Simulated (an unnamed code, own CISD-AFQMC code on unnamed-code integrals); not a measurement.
CFNSi, SMILES `N#C[Si]F` (excited triplet) (charge 0, multiplicity 3). This triplet is an excited state, 2.01 eV above the relaxed singlet at the level B3LYP/cc-pVTZ // PBE0-D3(BJ)/def2-TZVP (unnamed code).

Cartesian coordinates (Å):
```xyz
4

N     -1.9787    -0.1074     0.1785
C     -0.8483     0.1106     0.0329
Si     0.8672     0.5657    -0.2225
F      1.9598    -0.5690     0.0111
```
Charge 0, spin multiplicity 3.

Frozen-core correlation energies in cc-pVDZ at a geometry from PBE0-D3(BJ)/def2-TZVP, on an HF energy of -480.65678 Ha (<S^2> = 2.12). Wave-function levels are from the unnamed code, the walk from an own CISD-AFQMC code on the unnamed code integrals (time step 0.005/Ha, trial state from CCSD amplitudes, largest double 0.07).

```tsv
level	correlation energy (mHa)
MP2	-503.3
CCSD	-526.4
CCSD(T)	-544.3
```

What correlation energy does phaseless AFQMC give, and where does it lie among these levels?

-547.7 ± 0.4 mHa (one standard error). AFQMC minus each level: MP2 -44.4 mHa, CCSD -21.3 mHa, CCSD(T) -3.4 mHa. The trial state is poor here (a large double or spin contamination), so the constraint can bias the walk beyond its error bar.
